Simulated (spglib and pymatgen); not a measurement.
Simulated powder pattern, Cu Kα, λ = 1.54184 Å (kinematic, ideal powder, no thermal factors, no anomalous dispersion; the 14 strongest lines at most, above 1 %, up to 2θ = 90°):

```json
[
 {"2θ (°)": "17.32", "I/Imax (%)": "22"},
 {"2θ (°)": "22.12", "I/Imax (%)": "36"},
 {"2θ (°)": "23.68", "I/Imax (%)": "20"},
 {"2θ (°)": "27.43", "I/Imax (%)": "38"},
 {"2θ (°)": "32.13", "I/Imax (%)": "16"},
 {"2θ (°)": "32.36", "I/Imax (%)": "50"},
 {"2θ (°)": "32.81", "I/Imax (%)": "100"},
 {"2θ (°)": "35.57", "I/Imax (%)": "22"},
 {"2θ (°)": "35.85", "I/Imax (%)": "37"},
 {"2θ (°)": "36.10", "I/Imax (%)": "83"},
 {"2θ (°)": "39.55", "I/Imax (%)": "33"},
 {"2θ (°)": "54.41", "I/Imax (%)": "16"},
 {"2θ (°)": "58.01", "I/Imax (%)": "20"},
 {"2θ (°)": "60.18", "I/Imax (%)": "19"}
]
```

Problem. Which structure gives this pattern?
(A) TmIn, Pm-3m (No. 221), a = b = c = 3.6967 Å, α = β = γ = 90.00°
(B) TmAl, Pbcm (No. 57), a = 5.7505 Å, b = 11.2361 Å, c = 5.5325 Å, α = β = γ = 90.00°
(C) TmIr, Pm-3m (No. 221), a = b = c = 3.3566 Å, α = β = γ = 90.00°
(D) TmAl3, Pm-3m (No. 221), a = b = c = 4.1920 Å, α = β = γ = 90.00°

Solution. B, TmAl, Pbcm (No. 57), a = 5.7505 Å, b = 11.2361 Å, c = 5.5325 Å, α = β = γ = 90.00°

Other candidates: TmIr, DFT-relaxed, Materials Project mp-11483; TmAl3, DFT-relaxed, Materials Project mp-768; TmIn, DFT-relaxed, Materials Project mp-20848.

The structure is the DFT-relaxed one (GGA, GGA+U or r2SCAN) of Materials Project entry mp-16721. (spglib and pymatgen; tolerance 0.01 Å.)
